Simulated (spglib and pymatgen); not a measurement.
Space group P3m1 (No. 156); a = 3.5391 Å, b = 3.5391 Å, c = 13.9093 Å, α = 90.00°, β = 90.00°, γ = 120.00°

| atom | site | symmetry | x | y | z |
|---|---|---|---|---|---|
| Nb | 1a | 3m. | 0.0000 | 0.0000 | 0.2537 |
| Nb | 1c | 3m. | 0.6667 | 0.3333 | 0.7489 |
| Cu | 1a | 3m. | 0.0000 | 0.0000 | 0.0366 |
| Se | 1a | 3m. | 0.0000 | 0.0000 | 0.6321 |
| Se | 1c | 3m. | 0.6667 | 0.3333 | 0.3717 |
| Se | 1c | 3m. | 0.6667 | 0.3333 | 0.1323 |
| Se | 1a | 3m. | 0.0000 | 0.0000 | 0.8686 |

**Question.** Describe the stacking of atomic layers parallel to (110) and the surface mesh of an ideal cut.

**Answer.** Surface mesh 6.130 Å × 13.909 Å, angle 90.0°, area 85.26 Å². The stacking repeats (up to a lateral shift) every 1.770 Å. Layers (atoms within 0.1 Å grouped), per mesh:

| layer | height (Å) | atoms | gap to next (Å) |
|---|---|---|---|
| 1 | 0.00 | Cu Nb2 Se4 | 1.77 |

Coordinates from mp-1220686 of the Materials Project (computed, not measured). Worked out with spglib and pymatgen to 0.01 Å.
